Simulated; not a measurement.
Input (B3LYP-D3(BJ)/def2-TZVP):

Input for the program:
```yaml
crystal:
  periodic: [false, false, false]
  atoms:
    - {symbol: C, position_ang: [-1.73209992, -0.03807944, 0.20717380]}
    - {symbol: C, position_ang: [-0.41943778, -0.00922115, 0.05016831]}
    - {symbol: Cl, position_ang: [0.55798338, -1.43856173, 0.04393521]}
    - {symbol: Cl, position_ang: [0.46903202, 1.46114021, -0.16677494]}
    - {symbol: H, position_ang: [-2.30348914, 0.87811506, 0.20466772]}
    - {symbol: H, position_ang: [-2.24654642, -0.97814555, 0.33955502]}
basis:
  gaussian:
    orbitals: def2-TZVP
hamiltonian:
  xc: b3lyp
  dispersion: d3bj
phonons: {temperatures: {t_min: 298.15, t_max: 298.15, t_step: 100}}
```

Output:

```
Functional definition: B3LYP
integrals: 0.07 GiB planned
974 factors; their error is unknown
mean field: 0.61 GiB planned
mean field evaluation 1: about -27146.1820 eV, gradient 5.5e1 eV
mean field evaluation 2: about -27137.2823 eV, gradient 7.5e1 eV
mean field evaluation 4: about -27153.3959 eV, gradient 4.0e0 eV
mean field evaluation 8: about -27153.4917 eV, gradient 3.1e-1 eV
mean field evaluation 16: about -27153.4918 eV, gradient 3.7e-5 eV
mean field -27153.49182955 eV, -997.8724194381 hartree, gradient 3.7e-5 eV, S^2 0.000000; 0 other end points of the search recorded, 0 dependent functions left out
the calculation of the forces begins
reference -27153.49206730 eV, -997.8724281755 hartree; 24, 24 occupied and 124, 124 virtual orbitals, 974 factors
these checks for a lower state are left out or cut short: stability, starts, cluster_reference, orbital_swaps, neighbouring_geometries, increment
integrals: 0.07 GiB planned
974 factors; their error is unknown
mean field: 0.61 GiB planned
mean field -27153.49165205 eV, -997.8724129153 hartree, gradient 2.0e-6 eV, S^2 0.000000; 0 other end points of the search recorded, 0 dependent functions left out
the calculation of the forces begins
reference -27153.49188979 eV, -997.8724216519 hartree; 24, 24 occupied and 124, 124 virtual orbitals, 974 factors
these checks for a lower state are left out or cut short: stability, starts, cluster_reference, orbital_swaps, neighbouring_geometries, increment
integrals: 0.07 GiB planned
974 factors; their error is unknown
mean field: 0.61 GiB planned
mean field -27153.49168256 eV, -997.8724140362 hartree, gradient 2.0e-6 eV, S^2 0.000000; 0 other end points of the search recorded, 0 dependent functions left out
the calculation of the forces begins
reference -27153.49192033 eV, -997.8724227743 hartree; 24, 24 occupied and 124, 124 virtual orbitals, 974 factors
these checks for a lower state are left out or cut short: stability, starts, cluster_reference, orbital_swaps, neighbouring_geometries, increment
integrals: 0.07 GiB planned
974 factors; their error is unknown
mean field: 0.61 GiB planned
mean field evaluation 32: about -27153.4298 eV, gradient 3.8e-1 eV
mean field -27153.49171654 eV, -997.8724152852 hartree, gradient 2.0e-6 eV, S^2 0.000000; 0 other end points of the search recorded, 0 dependent functions left out
the calculation of the forces begins
reference -27153.49195429 eV, -997.8724240224 hartree; 24, 24 occupied and 124, 124 virtual orbitals, 974 factors
these checks for a lower state are left out or cut short: stability, starts, cluster_reference, orbital_swaps, neighbouring_geometries, increment
integrals: 0.07 GiB planned
974 factors; their error is unknown
mean field: 0.61 GiB planned
mean field -27153.49171124 eV, -997.8724150903 hartree, gradient 2.0e-6 eV, S^2 0.000000; 0 other end points of the search recorded, 0 dependent functions left out
the calculation of the forces begins
reference -27153.49194900 eV, -997.8724238277 hartree; 24, 24 occupied and 124, 124 virtual orbitals, 974 factors
these checks for a lower state are left out or cut short: stability, starts, cluster_reference, orbital_swaps, neighbouring_geometries, increment
integrals: 0.07 GiB planned
974 factors; their error is unknown
mean field: 0.61 GiB planned
mean field -27153.49183736 eV, -997.8724197250 hartree, gradient 2.0e-6 eV, S^2 0.000000; 0 other end points of the search recorded, 0 dependent functions left out
the calculation of the forces begins
reference -27153.49207513 eV, -997.8724284631 hartree; 24, 24 occupied and 124, 124 virtual orbitals, 974 factors
these checks for a lower state are left out or cut short: stability, starts, cluster_reference, orbital_swaps, neighbouring_geometries, increment
integrals: 0.07 GiB planned
974 factors; their error is unknown
mean field: 0.61 GiB planned
mean field -27153.49175857 eV, -997.8724168295 hartree, gradient 2.0e-6 eV, S^2 0.000000; 0 other end points of the search recorded, 0 dependent functions left out
the calculation of the forces begins
reference -27153.49199630 eV, -997.8724255661 hartree; 24, 24 occupied and 124, 124 virtual orbitals, 974 factors
these checks for a lower state are left out or cut short: stability, starts, cluster_reference, orbital_swaps, neighbouring_geometries, increment
integrals: 0.07 GiB planned
974 factors; their error is unknown
mean field: 0.61 GiB planned
mean field evaluation 64: about -27153.4917 eV, gradient 3.0e-1 eV
mean field -27153.49184700 eV, -997.8724200794 hartree, gradient 2.0e-6 eV, S^2 0.000000; 0 other end points of the search recorded, 0 dependent functions left out
the calculation of the forces begins
reference -27153.49208477 eV, -997.8724288173 hartree; 24, 24 occupied and 124, 124 virtual orbitals, 974 factors
these checks for a lower state are left out or cut short: stability, starts, cluster_reference, orbital_swaps, neighbouring_geometries, increment
integrals: 0.07 GiB planned
974 factors; their error is unknown
mean field: 0.61 GiB planned
mean field -27153.49175759 eV, -997.8724167937 hartree, gradient 2.0e-6 eV, S^2 0.000000; 0 other end points of the search recorded, 0 dependent functions left out
the calculation of the forces begins
reference -27153.49199533 eV, -997.8724255305 hartree; 24, 24 occupied and 124, 124 virtual orbitals, 974 factors
these checks for a lower state are left out or cut short: stability, starts, cluster_reference, orbital_swaps, neighbouring_geometries, increment
integrals: 0.07 GiB planned
974 factors; their error is unknown
mean field: 0.61 GiB planned
mean field -27153.49176038 eV, -997.8724168963 hartree, gradient 2.0e-6 eV, S^2 0.000000; 0 other end points of the search recorded, 0 dependent functions left out
the calculation of the forces begins
reference -27153.49199814 eV, -997.8724256337 hartree; 24, 24 occupied and 124, 124 virtual orbitals, 974 factors
these checks for a lower state are left out or cut short: stability, starts, cluster_reference, orbital_swaps, neighbouring_geometries, increment
integrals: 0.07 GiB planned
974 factors; their error is unknown
mean field: 0.61 GiB planned
mean field -27153.49181456 eV, -997.8724188873 hartree, gradient 2.0e-6 eV, S^2 0.000000; 0 other end points of the search recorded, 0 dependent functions left out
the calculation of the forces begins
reference -27153.49205232 eV, -997.8724276247 hartree; 24, 24 occupied and 124, 124 virtual orbitals, 974 factors
these checks for a lower state are left out or cut short: stability, starts, cluster_reference, orbital_swaps, neighbouring_geometries, increment
integrals: 0.07 GiB planned
974 factors; their error is unknown
mean field: 0.61 GiB planned
mean field evaluation 96: about -27153.4918 eV, gradient 2.7e-3 eV
mean field -27153.49177992 eV, -997.8724176142 hartree, gradient 2.0e-6 eV, S^2 0.000000; 0 other end points of the search recorded, 0 dependent functions left out
the calculation of the forces begins
reference -27153.49201764 eV, -997.8724263505 hartree; 24, 24 occupied and 124, 124 virtual orbitals, 974 factors
these checks for a lower state are left out or cut short: stability, starts, cluster_reference, orbital_swaps, neighbouring_geometries, increment
integrals: 0.07 GiB planned
974 factors; their error is unknown
mean field: 0.61 GiB planned
mean field -27153.49178837 eV, -997.8724179247 hartree, gradient 2.0e-6 eV, S^2 0.000000; 0 other end points of the search recorded, 0 dependent functions left out
the calculation of the forces begins
reference -27153.49202615 eV, -997.8724266631 hartree; 24, 24 occupied and 124, 124 virtual orbitals, 974 factors
Total energy: -27153.75962323 eV, -997.8822606742 hartree
Atom 0 at    -1.732100    -0.038079     0.207174 Å, force    -0.001925    -0.000042     0.000230 eV/Å
Atom 1 at    -0.419438    -0.009221     0.050168 Å, force     0.000643     0.000014    -0.000077 eV/Å
Atom 2 at     0.557983    -1.438562     0.043935 Å, force    -0.000613     0.000320     0.000048 eV/Å
Atom 3 at     0.469032     1.461140    -0.166775 Å, force    -0.000592    -0.000347     0.000096 eV/Å
Atom 4 at    -2.303489     0.878115     0.204668 Å, force     0.001243     0.000039    -0.000150 eV/Å
Atom 5 at    -2.246546    -0.978146     0.339555 Å, force     0.001244     0.000016    -0.000148 eV/Å
Dipole moment:    -0.263218    -0.005787     0.031483 e Å
Vibrations: 297.50 379.48 478.39 598.10 696.73 768.55 902.94 1101.60 1408.02 1662.32 3173.48 3267.30 cm⁻¹, zero-point energy 0.913417 eV
```
